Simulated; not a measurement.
Complexes named by SMILES, class: weakly bound pairs (under 3 kcal/mol). Minima from B3LYP-D3(BJ)/def2-TZVP or GFN2-xTB; rigid monomers, counterpoise; PBE, r2SCAN and the hybrid carry no dispersion term, wB97M-V holds VV10.

Differences count from MP2/CBS(aug-cc-pV(T+d)Z, aug-cc-pV(Q+d)Z) + ΔCCSD(T)/aug-cc-pV(D+d)Z; MP2/CBS(aug-cc-pVDZ, aug-cc-pVTZ) + ΔCCSD(T)/aug-cc-pVDZ; MP2/CBS(aug-cc-pVTZ, aug-cc-pVQZ) + ΔCCSD(T)/aug-cc-pVDZ; MP2/CBS(def2-TZVPPD, def2-QZVPPD) + ΔCCSD(T)/def2-SVPD; MP2/CBS(def2-TZVPPD, def2-QZVPPD) + ΔCCSD(T)/def2-TZVPPD, levels with limits of their own (frozen cores; CBS by X⁻³).

Computed with the unnamed code, PySCF. Each number belongs to the level named with it.

The rows are a random draw from main-group cases up to Kr whose CCSD(T) is triple-zeta or extrapolated, small in T1 and free of flags.

The interaction energy (kcal/mol):

```
system                 comparison level
---------------------  ----------------
Br ··· C[SiH3] #0                 -1.66
Cl ··· [AsH3] #1                  -0.80
[C-]#[NH+] ··· O=C=O              -2.95
[AsH3] ··· O[SiH3] #1             -1.71
[CH3][GeH3] ··· O                 -1.94
C ··· [SiH4] #1                   -0.81
```

**Question.** How does PBE/def2-TZVPPD fare on these: sign and size of its difference for each, and how do r2SCAN/def2-TZVPPD, PBE0/def2-TZVPPD, wB97M-V/def2-TZVPPD, B3LYP/6-31G*, B3LYP/6-31G* (no counterpoise) compare on average?

**Answer.** PBE less the value above: [AsH3] ··· O[SiH3] #1 1.12; [CH3][GeH3] ··· O 0.73; C ··· [SiH4] #1 0.67; Cl ··· [AsH3] #1 0.57; [C-]#[NH+] ··· O=C=O 0.47; Br ··· C[SiH3] #0 0.37 kcal/mol. PBE lies above in 6 of 6; its largest difference is 1.12 kcal/mol ([AsH3] ··· O[SiH3] #1), its smallest 0.37 kcal/mol (Br ··· C[SiH3] #0). Over these rows, PBE/def2-TZVPPD: mean signed 0.657, mean absolute 0.657, median absolute 0.623; r2SCAN/def2-TZVPPD: mean signed 0.299, mean absolute 0.299, median absolute 0.308; PBE0/def2-TZVPPD: mean signed 0.714, mean absolute 0.714, median absolute 0.679; wB97M-V/def2-TZVPPD: mean signed -0.005, mean absolute 0.105, median absolute 0.103; B3LYP/6-31G*: mean signed 1.432, mean absolute 1.432, median absolute 1.557; B3LYP/6-31G* (no counterpoise): mean signed 0.387, mean absolute 1.111, median absolute 1.130 kcal/mol.

Row by row, each level less the value above:

| system | r2SCAN/def2-TZVPPD | PBE0/def2-TZVPPD | wB97M-V/def2-TZVPPD | B3LYP/6-31G* | B3LYP/6-31G* (no counterpoise) |
|---|---|---|---|---|---|
| [AsH3] ··· O[SiH3] #1 | 0.44 | 1.10 | -0.16 | 2.03 | 1.02 |
| [CH3][GeH3] ··· O | 0.07 | 0.77 | -0.13 | 1.72 | -1.62 |
| C ··· [SiH4] #1 | 0.38 | 0.71 | 0.07 | 1.42 | 1.12 |
| Cl ··· [AsH3] #1 | 0.24 | 0.65 | -0.04 | 1.55 | 1.14 |
| [C-]#[NH+] ··· O=C=O | 0.45 | 0.43 | 0.16 | 0.31 | -0.56 |
| Br ··· C[SiH3] #0 | 0.21 | 0.63 | 0.06 | 1.57 | 1.21 |
